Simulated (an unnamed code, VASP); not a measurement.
# GaF: VASP beside the unnamed code

Aim: how closely do two programs agree when they are given the same cell, functional and k mesh? The cell is generated by rule, not measured, and may not be a known phase. Of the first pair: The cell is taken from a series of runs on this material, whose earlier steps may have relaxed, scaled, displaced or heated it; both programs get it as it stands.

Calculated with the unnamed code; plane waves, with VASP 6.6.1 beside it; LDA.

## 1. The starting structure

The structure is cubic, space group Fm-3m (No. 225). The conventional cell has a = 5.045 Å, b = 5.045 Å, c = 5.045 Å, α = 90.00°, β = 90.00°, γ = 90.00°. Nearest to Ga lie 6 F at 2.52 Å. Nearest to F lie 6 Ga at 2.52 Å. Farther neighbours and most contacts between anions are not listed. That group holds within 0.01 Å; judged at 0.001 Å it is I4/mmm (No. 139).

Structure file:

```xyz
2
Lattice="-1.7829 1.7829 2.5246 1.7829 -1.7829 2.5246 1.7829 1.7829 -2.5246" Properties=species:S:1:pos:R:3 pbc="T T T"
Ga    0.0000    0.0000    0.0000
F     0.0000    0.0000    2.5246
```

## 2. VASP: relaxation of cell and atoms, LDA, pair 1

The relaxed volume is the usual yardstick between codes: in a stiff, nearly cubic crystal its relative difference is about their pressure difference at one cell divided by the bulk modulus.

Lines of VASP's logs that name or quote its potential files are left out.

File INCAR:

```
SYSTEM = GaF
PREC = Accurate
ENCUT = 600
EDIFF = 1E-07
NELM = 120
ISMEAR = 0
SIGMA = 0.01
LREAL = .FALSE.
ALGO = Normal
GGA = CA
NBANDS = 16
LORBIT = 11
LWAVE = .FALSE.
LCHARG = .FALSE.
ISIF = 3
IBRION = 2
NSW = 80
EDIFFG = -0.005
LASPH = .TRUE.
GGA_COMPAT = .FALSE.
NELMIN = 4
EFERMI = MIDGAP
KPAR = 2
```

File POSCAR:

```
GaF
1.0
   -1.7828750000      1.7828750000      2.5245590000
    1.7828750000     -1.7828750000      2.5245590000
    1.7828750000      1.7828750000     -2.5245590000
Ga F
1 1
Direct
    0.0000000000      0.0000000000      0.0000000000
    0.5000000000      0.5000000000      0.0000000000
```

File KPOINTS:

```
Automatic mesh
0
Gamma
16 16 16
0 0 0
```

PAW data sets: Ga_d and F (LDA family, release 64).

Run with:

```console
$ mpirun -np 2 vasp_std
```

Numbers of over 12 decimals in the logs are rounded to 6 here.

Log:

```text
[banner, memory and clock lines left out]
running    2 mpi-ranks, on    1 nodes
 distrk:  each k-point on    1 cores,    2 groups
 distr:  one band on    1 cores,    1 groups

 POSCAR found type information on POSCAR GaF
 POSCAR found :  2 types and       2 ions
 LDA part: xc-table for (Slater(with rela. corr.)+CA(PZ))
 , standard interpolation
 POSCAR, INCAR and KPOINTS ok, starting setup
 FFT: planning ... GRIDC
 FFT: planning ... GRID_SOFT
 FFT: planning ... GRID
 WAVECAR not read
 entering main loop
       N       E                     dE             d eps       ncg     rms          rms(c)
DAV:   1     0.129364948897E+03    0.12936E+03   -0.11764E+04 11936   0.222E+03
DAV:   2     0.717481393757E+00   -0.12865E+03   -0.12192E+03 12616   0.397E+02
DAV:   3    -0.928390718641E+01   -0.10001E+02   -0.99780E+01 12936   0.916E+01
DAV:   4    -0.941958641275E+01   -0.13568E+00   -0.13567E+00 14208   0.113E+01
DAV:   5    -0.942151597005E+01   -0.19296E-02   -0.19295E-02 13528   0.117E+00    0.520E+00
DAV:   6    -0.863639020590E+01    0.78513E+00   -0.36933E+00 13720   0.167E+01    0.223E+00
DAV:   7    -0.859434437268E+01    0.42046E-01   -0.24910E-01 12032   0.413E+00    0.892E-01
DAV:   8    -0.857846957545E+01    0.15875E-01   -0.61806E-02 12512   0.224E+00    0.325E-01
DAV:   9    -0.857695268944E+01    0.15169E-02   -0.46892E-03 13048   0.539E-01    0.629E-02
DAV:  10    -0.857701789756E+01   -0.65208E-04   -0.74576E-05 13944   0.924E-02    0.300E-02
DAV:  11    -0.857700249111E+01    0.15406E-04   -0.25396E-05 13504   0.420E-02    0.446E-03
DAV:  12    -0.857700259547E+01   -0.10436E-06   -0.50875E-07 14072   0.729E-03    0.320E-03
DAV:  13    -0.857700245688E+01    0.13860E-06   -0.24768E-07 12432   0.453E-03    0.148E-04
DAV:  14    -0.857700245888E+01   -0.20009E-08   -0.47541E-09  7160   0.738E-04
   1 F= -.85770025E+01 E0= -.85770025E+01  d E =-.857700E+01
 curvature:   0.00 expect dE= 0.000E+00 dE for cont linesearch  0.000E+00
 trial: gam= 0.00000 g(F)=  0.696E-58 g(S)=  0.438E-04 ort = 0.000E+00 (trialstep = 0.100E+01)
 search vector abs. value=  0.438E-04
 bond charge predicted
       N       E                     dE             d eps       ncg     rms          rms(c)
DAV:   1    -0.857780587841E+01   -0.80342E-03   -0.10102E-02 13616   0.139E+00    0.196E-01
DAV:   2    -0.857715685650E+01    0.64902E-03   -0.25890E-03 11832   0.524E-01    0.635E-02
DAV:   3    -0.857706757096E+01    0.89286E-04   -0.20133E-04 14864   0.169E-01    0.342E-02
DAV:   4    -0.857703235795E+01    0.35213E-04   -0.23529E-05 14552   0.706E-02    0.752E-03
DAV:   5    -0.857702917526E+01    0.31827E-05   -0.41504E-06 13984   0.276E-02    0.174E-03
DAV:   6    -0.857702910616E+01    0.69094E-07   -0.20546E-07 10192   0.426E-03
   2 F= -.85770291E+01 E0= -.85770291E+01  d E =-.266473E-04
 trial-energy change:   -0.000027  1 .order   -0.000022   -0.000044    0.000000
 step:   0.9982(harm=  0.9970)  dis= 0.00000  next Energy=    -8.577029 (dE=-0.266E-04)
 reached required accuracy - stopping structural energy minimisation
```

From OUTCAR (step 2):

```text
ion  position               nearest neighbor table
   1  0.000  0.000  0.000-
   2  0.500  0.500  0.000-

  LATTYP: Found a body centered tetragonal cell.
 ALAT       =     3.5657500000
 C/A-ratio  =     1.4160044871

 Subroutine GETGRP returns: Found 16 space group operations
 (whereof 16 operations were pure point group operations)

The static configuration has the point symmetry D_4h.

 Found    349 irreducible k-points:

   k-points           NKPTS =    349   k-points in BZ     NKDIM =    349   number of bands    NBANDS=     16

   dimension x,y,z NGX =    30 NGY =   30 NGZ =   30
   dimension x,y,z NGXF=    60 NGYF=   60 NGZF=   60

   ENCUT  =  600.0 eV  44.10 Ry    6.64 a.u.   7.13  7.13  7.13*2*pi/ulx,y,z

   NELECT =      20.0000    total number of electrons

 k-points in reciprocal lattice and weights: Automatic mesh
   0.00000000  0.00000000  0.00000000       0.000
   0.06250000  0.00000000  0.00000000       0.002
   0.12500000  0.00000000  0.00000000       0.002
   0.18750000  0.00000000  0.00000000       0.002
   0.25000000  0.00000000  0.00000000       0.002
   0.31250000  0.00000000  0.00000000       0.002
   0.37500000  0.00000000  0.00000000       0.002
   0.43750000  0.00000000 -0.00000000       0.002
   0.50000000  0.00000000  0.00000000       0.001
[...]
-0.43750000 -0.43750000  0.43750000       0.000
   0.50000000  0.50000000  0.50000000       0.000

 average (electrostatic) potential at core
       1 -68.0559       2 -76.5363

 E-fermi :   2.8307

 k-point     1 :       0.0000    0.0000    0.0000
  band No.  band energies     occupation
    ...
      6     -11.5182      2.00000
      7      -3.0212      2.00000
      8      -1.8477      2.00000
      9      -1.8477      2.00000
     10      -1.8438      2.00000
     11      11.3139      0.00000
     12      11.3294      0.00000
     13      11.3294      0.00000
     14      14.5255      0.00000
     15      14.5320      0.00000
    ...

 k-point     2 :       0.0625    0.0000    0.0000
  band No.  band energies     occupation
    ...
      6     -11.5192      2.00000
      7      -3.1802      2.00000
      8      -1.8463      2.00000
      9      -1.8438      2.00000
     10      -1.6413      2.00000
     11      10.7965      0.00000
     12      11.1543      0.00000
     13      11.1648      0.00000
     14      14.2552      0.00000
     15      14.6929      0.00000
    ...

 k-point     3 :       0.1250    0.0000    0.0000
  band No.  band energies     occupation
    ...
      6     -11.5212      2.00000
      7      -3.4903      2.00000
      8      -1.8422      2.00000
      9      -1.8400      2.00000
     10      -1.1931      2.00000
     11       9.6302      0.00000
     12      10.7510      0.00000
     13      10.7623      0.00000
     14      13.9248      0.00000
     15      15.1040      0.00000
    ...

  Total        0.0030656      0.0030656     -0.0042241      0.0000000      0.0000000     -0.0000000
  in kB        0.1532839      0.1532839     -0.2112140      0.0000000      0.0000000     -0.0000000
  external PRESSURE =       0.0317846 kB  Pullay stress =       0.0000000 kB

  energy-cutoff  :      600.00
  volume of cell :       32.04
      direct lattice vectors                 reciprocal lattice vectors
    -1.781950733  1.781950733  2.522738168     0.000000000  0.280591371  0.198197342
     1.781950733 -1.781950733  2.522738168     0.280591371  0.000000000  0.198197342
     1.781950733  1.781950733 -2.522738168     0.280591371  0.280591371  0.000000000

 POSITION                                       TOTAL-FORCE (eV/Angst)
 -----------------------------------------------------------------------------------
      0.00000      3.56390      0.00000         0.000000     -0.000000     -0.000000
      0.00000      0.00000      2.52274        -0.000000      0.000000      0.000000
 -----------------------------------------------------------------------------------
    total drift:                               -0.000000     -0.000000      0.000000

  FREE ENERGIE OF THE ION-ELECTRON SYSTEM (eV)
  ---------------------------------------------------
  free  energy   TOTEN  =        -8.5770291062 eV

  energy  without entropy=       -8.5770291062  energy(sigma->0) =       -8.57702911

 reached required accuracy - stopping structural energy minimisation

 total charge
# of ion       s       p       d       tot
------------------------------------------
    1        1.269   0.171   9.949  11.389
    2        1.740   4.266   0.000   6.006
--------------------------------------------------
tot          3.009   4.437   9.949  17.395

[... 3 further parts left out ...]
```

CONTCAR:

```
GaF
   1.00000000000000
    -1.7819507326129700    1.7819507326129700    2.5227381678512435
     1.7819507326129700   -1.7819507326129700    2.5227381678512435
     1.7819507326129700    1.7819507326129700   -2.5227381678512435
  Ga              F
     1     1
Direct
     1.0000000000000000    0.0000000000000000    1.0000000000000000
     0.5000000000000000    0.5000000000000000    0.0000000000000000
```

The run keeps the 16 symmetry operations of its start, so it cannot find a distortion of lower symmetry.

## 3. The unnamed code: relaxation of cell and atoms, LDA, pair 1

The unnamed code runs on its default PAW (the set named soft_2) files.

The same cell, functional (in two slightly different forms) and mesh now go to the unnamed code, which takes its cutoff from its data sets.

File input.yaml:

```yaml
crystal:
  lattice:
    - [-1.7828746739, 1.7828746739, 2.5245585711]
    - [1.7828746739, -1.7828746739, 2.5245585711]
    - [1.7828746739, 1.7828746739, -2.5245585711]
  atoms:
    - { symbol: Ga, position: [0.0, 0.0, 0.0] }
    - { symbol: F, position: [0.5, 0.5, 0.0] }
kpoints:
  mp_grid: { grid: [16, 16, 16] }
hamiltonian:
  xc: lda
scf:
  occupations: { method: fixed }
output:
  forces: true
  stress: true
  eigenvalues: true
relax:
  adjacent_minimum: "off"
  f_tol: 0.001
  max_steps: 60
  cell: { stress_tol: 0.01 }
```

Run with:

```console
$ dft run input.yaml --threads 4 --pin off --max-ram 7168MiB --backend cpu --events-out ev --progress --plain --runs-dir out
```

Log:

```text
Engine: dft, aarch64-unknown-linux-gnu
Pseudopotentials: kind: paw
Pseudopotential: Ga, paw, valence charge 13, recommended cutoff 420 eV (normal), Ga.paw
Pseudopotential: F, paw, valence charge 7, recommended cutoff 420 eV (normal), F.paw
Functional definition: SPW92
  exchange = slater_x
  correlation = pw_c
Crystal: 2 atoms, lattice volume = 32.099 Å³
Basis set: ecut = 420 eV, 609 PW (Γ)
Bands: 14, of which v1, the nominal top of the filled ones, is band 10 counted from 1 (9 counted from 0)
Symmetry: 16 space group operations
Space group: I4/mmm (ITA 139), of the structure as read, at distance tolerance 3.2e-5 Å
k-points: 349 of 4096
Non-local potential: Ga, projectors of the file, l = 0: 2, l = 1: 2, l = 2: 3, l = 3: 1
Non-local potential: F, projectors of the file, l = 0: 2, l = 1: 2, l = 2: 1
PAW form: soft (Blöchl's): semilocal exchange-correlation on the pseudo side does not see the compensation charge
PAW frozen core: Ga, regenerated for the run's functional, and the local potential with it (the file was generated under x = pbe(κ = 0.804, μ = 0.219515), c = pbe(β = 0.066725))
PAW frozen core: F, regenerated for the run's functional, and the local potential with it (the file was generated under x = pbe(κ = 0.804, μ = 0.219515), c = pbe(β = 0.066725))
PAW one-centre angular grid: Ga, 590 points (default); XC on 64 Gauss nodes
PAW one-centre angular grid: F, 110 points (default); XC on 64 Gauss nodes
Initial density: superposition of atomic densities (neutral atoms: chi_scale 0, normalization atom), corrected by the library's trained network
Initial wavefunctions: pseudopotential atomic-orbital guess
Functional: x = slater, c = lda
SCF iter   1: F=—  HF=-4500.558604 eV  |F-HF|=—  |Δ(HF+E_count)|=         —  Δρ=1.07e-2  dr2=2.35e-2  ethr=1.77e-3  ⟨swp⟩=4.2  Hψ=22403  notcnv=0  defer=462
preconditioner: auto → none  [insulator: Δε(μ)=0.694 eV  Ē_g=17.377 eV  n_scr=14 (ndim 8)  ℏωp=29.3 eV  f_vac=0.007  ε∞_Penn≈3.8]
SCF iter   2: F=—  HF=-4500.556000 eV  |F-HF|=—  |Δ(HF+E_count)|=   2.60e-3  Δρ=7.72e-3  dr2=1.36e-2  ethr=1.18e-4  ⟨swp⟩=2.0  Hψ=11888  notcnv=0  defer=671
SCF iter   3: F=—  HF=-4500.552436 eV  |F-HF|=—  |Δ(HF+E_count)|=   3.56e-3  Δρ=1.23e-3  dr2=2.51e-4  ethr=6.80e-5  ⟨swp⟩=2.0  Hψ=8613  notcnv=0  defer=608
SCF iter   4: F=—  HF=-4500.552429 eV  |F-HF|=—  |Δ(HF+E_count)|=   6.60e-6  Δρ=3.06e-4  dr2=1.42e-5  ethr=1.26e-6  ⟨swp⟩=2.2  Hψ=8338  notcnv=0  defer=484
SCF iter   5: F=—  HF=-4500.552433 eV  |F-HF|=—  |Δ(HF+E_count)|=   3.66e-6  Δρ=6.04e-5  dr2=7.12e-7  ethr=7.11e-8  ⟨swp⟩=2.0  Hψ=7704  notcnv=0
SCF iter   6: F=-4500.552433 eV  HF=-4500.552433 eV  |F-HF|=8.28e-8  |Δ(HF+E_count)|=   8.05e-8  Δρ=1.38e-5  dr2=3.98e-8  ethr=5.00e-10  ⟨swp⟩=6.0  Hψ=23324  notcnv=0
SCF 1 converged in 6 iterations: F = -4500.552433 eV  dr2 = 3.98e-8
  greatest PAW one-centre occupation: 0.996 electrons in one spin orbital (limit 2), on the Ga atom at site 0 (counted from 0), in its partial waves of l = 2
relax step   1: F+E_penalty+E_count = -4500.55243279 eV  Δ(F+E_penalty+E_count) = +0.000e0 eV  max|allowed force component| = 2.732e-29 eV/Å  Δτ_max = 0.0000 Å  P = +0.006 GPa  Ω = 32.099 Å³  (6 SCF iters, dr2 threshold 1.00e-7 eV, accepted)
[...]
relax step   2: F+E_penalty+E_count = -4500.55242186 eV  Δ(F+E_penalty+E_count) = +1.093e-5 eV  max|allowed force component| = 2.514e-30 eV/Å  Δτ_max = 0.0000 Å  P = +0.000 GPa  Ω = 32.102 Å³  energy of the carried Pulay correction = -1.217e-5 eV  (4 SCF iters, dr2 threshold 1.03e-9 eV, accepted)
[...]
relax step   3: F+E_penalty+E_count = -4500.55244938 eV  Δ(F+E_penalty+E_count) = -2.753e-5 eV  max|allowed force component| = 3.747e-29 eV/Å  Δτ_max = 0.0000 Å  P = +0.015 GPa  Ω = 32.095 Å³  energy of the carried Pulay correction = +1.427e-5 eV  (5 SCF iters, dr2 threshold 1.03e-9 eV, accepted)
[...]
relax step   4: F+E_penalty+E_count = -4500.55242247 eV  Δ(F+E_penalty+E_count) = +2.692e-5 eV  max|allowed force component| = 3.708e-29 eV/Å  Δτ_max = 0.0000 Å  P = -0.001 GPa  Ω = 32.103 Å³  energy of the carried Pulay correction = -1.315e-5 eV  (4 SCF iters, dr2 threshold 1.11e-9 eV, accepted)
[...]
relax step   5: F+E_penalty+E_count = -4500.55241721 eV  Δ(F+E_penalty+E_count) = +5.259e-6 eV  max|allowed force component| = 1.262e-29 eV/Å  Δτ_max = 0.0000 Å  P = +0.000 GPa  Ω = 32.103 Å³  stress off target by 4.89e-3 GPa  SCF on the basis re-selected at this cell (its energy is not comparable with the rows above)  (6 SCF iters)
basis re-selected at this cell: Δ(F+E_penalty+E_count) = +5.259e-6 eV, ΔP = +0.001 GPa vs the last step (what re-selecting the basis moved, of the pressure what is left beyond the Pulay correction that the steps carried, after the strain that the cell walked since its last selection, with what the two solves' SCF thresholds leave and, on support functions, any second-order correction that the steps lacked; it is no m [...]
SCF converged after 6 iterations
Free energy (F): -4500.552417 eV
Harris-Foulkes:  -4500.552417 eV  (|F-HF|=2.73e-12)
Internal energy: -4500.552417 eV  (E = F + TS)
E sigma→0 (E₀):  -4500.552417 eV
Fermi energy:    5.591510 eV
--- Per-component energies (eV) ---
  E_band       = -106.665964
  E_kinetic    = 317.969150
  E_local      = -2442.446015  (includes V_loc(G=0)·N_el)
  E_nonlocal   = 497.116950
  E_hartree    = 1073.513458
  E_xc         = -147.111538
  E_vxc        = -159.428318  (∫ρ·V_xc dr)
  E_paw        = -2092.009843  (= ΣΔE_a)
  E_vpaw       = -466.906546  (= ΣTr[D̂ρ^β])
  E_aug_tail   = 0.001898  (compensation charges beyond the density's cutoff)
  E_ewald      = -1709.428209
  E_core_change = 1.841732  (= ΣΔE_core)
  E_smearing   = -0.000000  (= −TS)
  E_closure    = -0.000000  (closes the sum)
  Σ components = -4500.552417   (vs F -4500.552417, Δ=0.00e0)
--- Forces (eV/Å), atoms counted from 1 ---
  atom   1  Ga     0.00000000     0.00000000     0.00000000
  atom   2  F      0.00000000     0.00000000     0.00000000
  max |Σ_I F_I| component: 2.52e-29 eV/Å
--- Stress (GPa, compression-positive) ---
        0.002700       0.000000      -0.000000
        0.000000       0.002700       0.000000
        0.000000       0.000000      -0.004887
  P = ⅓ Tr σ = 0.0002 GPa (0.002 kbar)
--- Band table (eV; the first three rows and the last of 349) ---
  k-point 0: bands = [... 6 lower, 0.1381, 1.3211, 1.3211, 1.3220, 14.4678, 14.4712, 14.4712, 17.6601]
  k-point 1: bands = [... 6 lower, -0.0539, 1.3023, 1.3032, 1.6138, 13.9301, 14.1881, 14.1911, 16.9319]
  k-point 2: bands = [... 6 lower, -0.3595, 1.2478, 1.2487, 2.2035, 12.7000, 13.6399, 13.6424, 15.8898]
  k-point 348: bands = [... 6 lower, -0.3402, 0.7826, 0.7826, 3.0877, 8.9847, 12.0971, 12.0971, 12.8279]
--- Relaxed structure (4 steps of the walk, 4 accepted, 1 SCFs on fresh bases) ---
  F+E_penalty+E_count = -4500.55241721 eV   max|allowed force component| = 1.262e-29 eV/Å   (the final SCF, on the basis selected at the relaxed cell)
  cell:  # Å, volume = 32.1026 Å³
    - [-1.783558, 1.783558, 2.522930]
    - [1.783558, -1.783558, 2.522930]
    - [1.783558, 1.783558, -2.522930]
  atoms:
    - { symbol: Ga, position: [0, 0, 0] }
    - { symbol: F, position: [0.500000, 0.500000, 0] }
```

Wall time 11 s (4 threads of Arm Neoverse V1, shared host).

## 4. Comparison

Known differences besides the potentials themselves: the two LDA forms differ slightly; fixed occupations in the unnamed code, narrow Gaussian smearing in VASP; the cutoff is 420 eV in the unnamed code and 600 eV in VASP; VASP's log shows a relativistic correction to its local exchange, the unnamed code's none; the unnamed code adds a Pulay correction to the stress that steers its cell, VASP none. Total energies have different zeros and are not compared.

Compared:

```tsv
quantity	unnamed code	VASP	difference
volume (Å³)	32.10	32.04	+0.19 %
edge a after relaxation, in the typed setting (Å)	3.567	3.566	+0.05 %
```

[end of part 1 of 2]

[Lines on the potential files, build, host, timing and source positions are cut from VASP's logs without a mark.]

[Logs are printed without paths, hosts, clocks, repeated set-up lines and the standing remarks that a program may print on its own settings, such as how far it seeks lower states.]

[Hosts, paths, dates, database ids (printed as entryN), source tags and the programs' standing remarks are cut or masked in the printed files.]

[VASP runs that did not converge can be left out without a line of their own.]
